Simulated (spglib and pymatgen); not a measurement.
Space group Cmc2₁ (No. 36); a = 8.879 Å, b = 11.130 Å, c = 5.431 Å, α = 90.00°, β = 90.00°, γ = 90.00°

```json
[
 {"atom": "Tb", "site": "4a", "symmetry": "m..", "x": "0.0000", "y": "0.6025", "z": "0.0777"},
 {"atom": "Tb", "site": "8b", "symmetry": "1", "x": "0.3068", "y": "0.3946", "z": "0.0307"},
 {"atom": "Ga", "site": "4a", "symmetry": "m..", "x": "0.0000", "y": "0.1929", "z": "0.9998"},
 {"atom": "O", "site": "4a", "symmetry": "m..", "x": "0.0000", "y": "0.2161", "z": "0.3353"},
 {"atom": "O", "site": "4a", "symmetry": "m..", "x": "0.0000", "y": "0.0389", "z": "0.8595"},
 {"atom": "O", "site": "8b", "symmetry": "1", "x": "0.1602", "y": "0.4840", "z": "0.3033"},
 {"atom": "O", "site": "8b", "symmetry": "1", "x": "0.3422", "y": "0.2367", "z": "0.3226"}
]
```

### Question
List the spots of the zero-order Laue zone for the beam along [100].

### Answer
one of each Friedel pair, out to 0.58 1/Å (kinematic intensities, thin crystal, no double diffraction; above 0.5 % of the strongest):

| hkl | g (1/Å) | d (Å) | I (%) |
|---|---|---|---|
| 020 | 0.180 | 5.565 | 4.6 |
| 021 | 0.257 | 3.887 | 11 |
| 0 2 -1 | 0.257 | 3.887 | 11 |
| 040 | 0.359 | 2.783 | 32 |
| 002 | 0.368 | 2.715 | 74 |
| 041 | 0.404 | 2.476 | 8.7 |
| 0 4 -1 | 0.404 | 2.476 | 8.7 |
| 022 | 0.410 | 2.440 | 3.1 |
| 0 2 -2 | 0.410 | 2.440 | 3.1 |
| 042 | 0.515 | 1.943 | 100 |
| 0 4 -2 | 0.515 | 1.943 | 100 |
| 060 | 0.539 | 1.855 | 27 |
| 061 | 0.570 | 1.755 | 12 |
| 0 6 -1 | 0.570 | 1.755 | 12 |
| 023 | 0.581 | 1.721 | 9.3 |
| 0 2 -3 | 0.581 | 1.721 | 9.3 |

The structure is the DFT-relaxed one (GGA, GGA+U or r2SCAN) of Materials Project entry mp-31112. (spglib and pymatgen; tolerance 0.01 Å.)
